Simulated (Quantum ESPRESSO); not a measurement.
# Collinear magnetic orders of MnGePd with Quantum ESPRESSO, part 2 of 2

Does MnGePd prefer parallel or opposed moments, or none?

Quantum ESPRESSO 7.5; PBE; plane waves with GBRV 1.5 PBE potentials, no spin-orbit coupling.

So far, absolute magnetization (μB): step 2 (run 1, typed as ferro +++) 11.7.

**3. Start 2: ferri ++−**

File pw.in:

```
&CONTROL
  calculation = 'scf'
  prefix = 'pwscf'
  outdir = './tmp'
  pseudo_dir = './pseudo'
  disk_io = 'nowf'
/
&SYSTEM
  ibrav = 0
  celldm(1) = 8
  nat = 9
  ntyp = 4
  ecutwfc = 40
  ecutrho = 280
  nbnd = 85
  occupations = 'smearing'
  smearing = 'fd'
  degauss = 0.00367493
  nspin = 2
  starting_magnetization(1) = 0.2333
  starting_magnetization(2) = -0.2333
  starting_magnetization(3) = 0
  starting_magnetization(4) = 0
/
&ELECTRONS
  conv_thr = 1.8d-08
  electron_maxstep = 150
  mixing_beta = 0.3
/
ATOMIC_SPECIES
Mn1    54.9380 mn_pbe_v1.5.uspp.F.UPF
Mn2    54.9380 mn_pbe_v1.5.uspp.F.UPF
Ge     72.6300 ge_pbe_v1.4.uspp.F.UPF
Pd    106.4200 pd_pbe_v1.4.uspp.F.UPF
CELL_PARAMETERS alat
   1.5682364676738    0.0000000000000    0.0000000000000
  -0.7841182338369    1.3581326201408    0.0000000000000
   0.0000000000000    0.0000000000000    0.8449437934733
ATOMIC_POSITIONS crystal
Mn1     0.5914500000    0.0000000000    0.5000000000
Mn1     0.4085500000    0.4085500000    0.5000000000
Mn2     0.0000000000    0.5914500000    0.5000000000
Ge      0.3333333333    0.6666666667    0.0000000000
Ge      0.6666666667    0.3333333333    0.0000000000
Ge      0.0000000000    0.0000000000    0.5000000000
Pd      0.2589500000    0.0000000000    0.0000000000
Pd      0.7410500000    0.7410500000    0.0000000000
Pd      0.0000000000    0.2589500000    0.0000000000
K_POINTS automatic
8 8 8 0 0 0
```

The run is started by

```bash
$ OMP_NUM_THREADS=1 mpirun -n 4 pw.x -nk 4 -in pw.in > pw.out
```

What it wrote:

```text
[banner, memory and clock lines left out]
Program PWSCF v.7.5 starts

     Message from routine setup:
     using ibrav=0 with symmetry is DISCOURAGED, use correct ibrav instead

     bravais-lattice index     =            0
     lattice parameter (alat)  =       8.0000  a.u.
     unit-cell volume          =     921.4070 (a.u.)^3
     number of atoms/cell      =            9
     number of atomic types    =            4
     number of electrons       =       135.00
     number of Kohn-Sham states=           85
     kinetic-energy cutoff     =      40.0000  Ry
     charge density cutoff     =     280.0000  Ry
     scf convergence threshold =      1.8E-08
     mixing beta               =       0.3000
     number of iterations used =            8  plain     mixing
     Exchange-correlation=  SLA  PW   PBX  PBC
                           (   1   4   3   4   0   0   0)

     celldm(1)=   8.000000  celldm(2)=   0.000000  celldm(3)=   0.000000
     celldm(4)=   0.000000  celldm(5)=   0.000000  celldm(6)=   0.000000

     crystal axes: (cart. coord. in units of alat)
               a(1) = (   1.568236   0.000000   0.000000 )
               a(2) = (  -0.784118   1.358133   0.000000 )
               a(3) = (   0.000000   0.000000   0.844944 )

     reciprocal axes: (cart. coord. in units 2 pi/alat)
               b(1) = (  0.637659  0.368153 -0.000000 )
               b(2) = (  0.000000  0.736305  0.000000 )
               b(3) = (  0.000000 -0.000000  1.183511 )

     PseudoPot. # 1 for Mn read from file:
     mn_pbe_v1.5.uspp.F.UPF
     Pseudo is Ultrasoft + core correction, Zval = 15.0

     PseudoPot. # 2 for Mn read from file:
     mn_pbe_v1.5.uspp.F.UPF
     Pseudo is Ultrasoft + core correction, Zval = 15.0

     PseudoPot. # 3 for Ge read from file:
     ge_pbe_v1.4.uspp.F.UPF
     Pseudo is Ultrasoft + core correction, Zval = 14.0

     PseudoPot. # 4 for Pd read from file:
     pd_pbe_v1.4.uspp.F.UPF
     Pseudo is Ultrasoft + core correction, Zval = 16.0

     atomic species   valence    mass     pseudopotential
     Mn1              15.00    54.93800     Mn( 1.00)
     Mn2              15.00    54.93800     Mn( 1.00)
     Ge               14.00    72.63000     Ge( 1.00)
     Pd               16.00   106.42000     Pd( 1.00)

     Starting magnetic structure
     atomic species   magnetization
     Mn1             0.233
     Mn2            -0.233
     Ge              0.000
     Pd              0.000

      4 Sym. Ops. (no inversion) found

   Cartesian axes

     site n.     atom                  positions (alat units)
         1        Mn1    tau(   1) = (   0.9275335   0.0000000   0.4224719  )
         2        Mn1    tau(   2) = (   0.3203515   0.5548651   0.4224719  )
         3        Mn2    tau(   3) = (  -0.4637667   0.8032675   0.4224719  )
         4        Ge     tau(   4) = (  -0.0000000   0.9054217   0.0000000  )
         5        Ge     tau(   5) = (   0.7841182   0.4527109   0.0000000  )
         6        Ge     tau(   6) = (   0.0000000   0.0000000   0.4224719  )
         7        Pd     tau(   7) = (   0.4060948   0.0000000   0.0000000  )
         8        Pd     tau(   8) = (   0.5810708   1.0064442   0.0000000  )
         9        Pd     tau(   9) = (  -0.2030474   0.3516884   0.0000000  )

     number of k points=   105  Fermi-Dirac smearing, width (Ry)=  0.0037

     Number of k-points >= 100: set verbosity='high' to print them.

     Dense  grid:    72757 G-vectors     FFT dimensions: (  72,  72,  40)

     Smooth grid:    31509 G-vectors     FFT dimensions: (  54,  54,  27)

     Check: negative core charge=   -0.000025
     Generating pointlists ...
     new r_m :   0.2622 (alat units)  2.0975 (a.u.) for type    1
     new r_m :   0.2622 (alat units)  2.0975 (a.u.) for type    2
     new r_m :   0.2417 (alat units)  1.9338 (a.u.) for type    3
     new r_m :   0.2417 (alat units)  1.9338 (a.u.) for type    4

     Initial potential from superposition of free atoms

     starting charge     131.9971, renormalised to     135.0000

     negative rho (up, down):  1.166E-01 1.166E-01
     Starting wfcs are  102 randomized atomic wfcs

     Self-consistent Calculation

     iteration #  1     ecut=    40.00 Ry     beta= 0.30
     Davidson diagonalization with overlap
     ethr =  1.00E-02,  avg # of iterations =  2.1

     negative rho (up, down):  1.153E-01 1.153E-01

     total energy              =   -1867.14645435 Ry
     estimated scf accuracy    <      12.07438652 Ry

     total magnetization       =     3.22 Bohr mag/cell
     absolute magnetization    =     9.23 Bohr mag/cell

     iteration #  2     ecut=    40.00 Ry     beta= 0.30
     Davidson diagonalization with overlap
     ethr =  8.94E-03,  avg # of iterations =  2.1

     negative rho (up, down):  1.170E-01 1.170E-01

     total energy              =   -1869.02907592 Ry
     estimated scf accuracy    <      17.51701668 Ry

     total magnetization       =     2.92 Bohr mag/cell
     absolute magnetization    =     7.38 Bohr mag/cell

     [... further iterations left out ...]

     iteration # 17     ecut=    40.00 Ry     beta= 0.30
     Davidson diagonalization with overlap
     ethr =  7.53E-11,  avg # of iterations =  2.3

     negative rho (up, down):  1.201E-01 1.204E-01

     total energy              =   -1870.83335655 Ry
     estimated scf accuracy    <       0.00000004 Ry

     total magnetization       =     2.92 Bohr mag/cell
     absolute magnetization    =    11.56 Bohr mag/cell

     iteration # 18     ecut=    40.00 Ry     beta= 0.30
     Davidson diagonalization with overlap
     ethr =  3.27E-11,  avg # of iterations =  2.0

     negative rho (up, down):  1.201E-01 1.204E-01

     Magnetic moment per site  (integrated on atomic sphere of radius R)
     atom   1 (R=0.262)  charge= 13.4799  magn=  3.4028
     atom   2 (R=0.262)  charge= 13.4799  magn=  3.4028
     atom   3 (R=0.262)  charge= 13.4671  magn= -3.6136
     atom   4 (R=0.242)  charge= 11.9220  magn= -0.0545
     atom   5 (R=0.242)  charge= 11.9220  magn= -0.0545
     atom   6 (R=0.242)  charge= 11.9637  magn= -0.0346
     atom   7 (R=0.242)  charge= 13.7860  magn= -0.0320
     atom   8 (R=0.242)  charge= 13.7860  magn= -0.0320
     atom   9 (R=0.242)  charge= 13.7855  magn=  0.0066

     End of self-consistent calculation

     Number of k-points >= 100: set verbosity='high' to print the bands.

     the Fermi energy is    15.8615 ev

!    total energy              =   -1870.83335657 Ry
     estimated scf accuracy    <       0.00000001 Ry
     smearing contrib. (-TS)   =      -0.00416556 Ry
     internal energy E=F+TS    =   -1870.82919101 Ry

     The total energy is F=E-TS. E is the sum of the following terms:
     one-electron contribution =    -775.74902467 Ry
     hartree contribution      =     494.40613177 Ry
     xc contribution           =    -349.46254424 Ry
     ewald contribution        =   -1240.02375387 Ry

     total magnetization       =     2.92 Bohr mag/cell
     absolute magnetization    =    11.56 Bohr mag/cell

     convergence has been achieved in  18 iterations
```

Elapsed: 7.7 min, on 4 MPI ranks of Intel Xeon Platinum 8488C (Sapphire Rapids), shared host; peak memory 1.8 GiB.

Spin moment in the atom's sphere by atom:

```csv
atom,spin moment in the atom's sphere (μB)
Mn1,3.40
Mn2,3.40
Mn3,-3.61
Ge4,-0.05
Ge5,-0.05
Ge6,-0.03
Pd7,-0.03
Pd8,-0.03
Pd9,0.01
```

Read from the output:

```
smearing term TS       : 0.05668 eV
magnetization          : 2.919 μB
absolute magnetization : 11.56 μB
final state            : ferrimagnetic
```

**4. Start 3: no spin polarisation**

Edit pw.in of step 3 so:

```diff
@@ -11,6 +11,6 @@
   nat = 9
-  ntyp = 4
+  ntyp = 3
   ecutwfc = 40
   ecutrho = 280
-  nbnd = 85
+  nbnd = 83
   occupations = 'smearing'
@@ -18,7 +18,2 @@
   degauss = 0.00367493
-  nspin = 2
-  starting_magnetization(1) = 0.2333
-  starting_magnetization(2) = -0.2333
-  starting_magnetization(3) = 0
-  starting_magnetization(4) = 0
 /
@@ -30,4 +25,3 @@
 ATOMIC_SPECIES
-Mn1    54.9380 mn_pbe_v1.5.uspp.F.UPF
-Mn2    54.9380 mn_pbe_v1.5.uspp.F.UPF
+Mn     54.9380 mn_pbe_v1.5.uspp.F.UPF
 Ge     72.6300 ge_pbe_v1.4.uspp.F.UPF
@@ -39,5 +33,5 @@
 ATOMIC_POSITIONS crystal
-Mn1     0.5914500000    0.0000000000    0.5000000000
-Mn1     0.4085500000    0.4085500000    0.5000000000
-Mn2     0.0000000000    0.5914500000    0.5000000000
+Mn      0.5914500000    0.0000000000    0.5000000000
+Mn      0.4085500000    0.4085500000    0.5000000000
+Mn      0.0000000000    0.5914500000    0.5000000000
 Ge      0.3333333333    0.6666666667    0.0000000000
```

What it wrote:

```text
     [... lines left out ...]
Program PWSCF v.7.5 starts
     [... lines left out ...]
     number of atoms/cell      =            9
     [... lines left out ...]
     number of electrons       =       135.00
     number of Kohn-Sham states=           83
     kinetic-energy cutoff     =      40.0000  Ry
     charge density cutoff     =     280.0000  Ry
     scf convergence threshold =      1.8E-08
     [... lines left out ...]
     12 Sym. Ops. (no inversion) found
     [... lines left out ...]
     number of k points=    50  Fermi-Dirac smearing, width (Ry)=  0.0037
     [... lines left out ...]
     iteration # 13     ecut=    40.00 Ry     beta= 0.30
     [... lines left out ...]
     the Fermi energy is    15.4213 ev
!    total energy              =   -1870.58896995 Ry
     estimated scf accuracy    <          6.9E-09 Ry
     smearing contrib. (-TS)   =      -0.01202877 Ry
     [... lines left out ...]
     convergence has been achieved in  13 iterations
```

It took 88 s on 4 MPI ranks; peak memory 0.79 GiB.

This step gave:

```yaml
smearing_term_ts: 0.1637 eV
final_state: non-magnetic (no spin polarisation)
```

**5. Ranking**

An order is kept where moments of 0.15 μB or more survive with the typed signs; meshes match where a doubled cell samples the same k points as the first cell.

Ferrimagnetic means that a moment over 0.15 μB on a transition or rare-earth metal, induced ones included, opposes the net moment. Orders:

| start | final state | typed order kept | energy over the lowest (meV a seeded atom) | largest site moment (μB) | net moment (μB a cell of the first run) | mesh matched | CPU time (s) |
| --- | --- | --- | --- | --- | --- | --- | --- |
| ferro +++ | ferromagnetic | yes | 0 | 3.444 | 9.868 | yes | 713.6 |
| ferri ++- | ferrimagnetic | yes | 167 | 3.614 | 2.919 | yes | 1844 |
| no spin polarisation | non-magnetic | - | 1275 | 0 | 0 | yes | 352.3 |

**6. Outcome**

```
lowest state found      : ferromagnetic (from ferro +++)
largest site moment     : 3.44 μB
next state with moments : ferrimagnetic, 167 meV a seeded atom higher
state without moments   : 1275 meV a seeded atom higher
```

What this shows: Forming the moments gains more than four times the spread of the orders, as local moments do. This is the lowest of 3 collinear or spinless starts, no proof of the ground state.

[Logs and program files are shortened in this print: banners, set-up blocks, solver, clock and traceback lines can be left out without a mark of their own.]

[Logs are printed without paths, hosts, clocks, repeated set-up lines and the standing remarks that a program may print on its own settings, such as how far it seeks lower states.]

[Hosts, paths, dates, database ids (printed as entryN), source tags and the programs' standing remarks are cut or masked in the printed files.]

[Where a cell is said to come from a database of computed structures, the database is the Materials Project.]
